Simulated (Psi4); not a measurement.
A dimer, C4H4S ··· COS (SMILES c1ccsc1 and O=C=S), singlet; the first 9 atoms form monomer A.

```
12

C     -0.8811    -0.4659    -0.0331
C      0.4822    -0.8683    -0.0855
C      1.3439     0.1869     0.0022
S      0.5012     1.6771     0.1492
C     -1.0231     0.8859     0.0933
H     -1.7157    -1.1496    -0.0869
H      0.8060    -1.8942    -0.1839
H      2.4210     0.1708    -0.0115
H     -1.9344     1.4572     0.1562
O     -2.0797     0.5494     5.4320
C     -1.0969    -0.0531     5.5115
S      0.2318    -0.8676     5.6189
```

Q: What interaction energy does SAPT0/jun-cc-pVDZ, frozen core (Psi4) give, and which attractive term is the largest?

A: Total -1.56 kJ/mol: electrostatics -0.38, exchange 0.03, induction -0.03, dispersion -1.18. The most attractive term is dispersion.
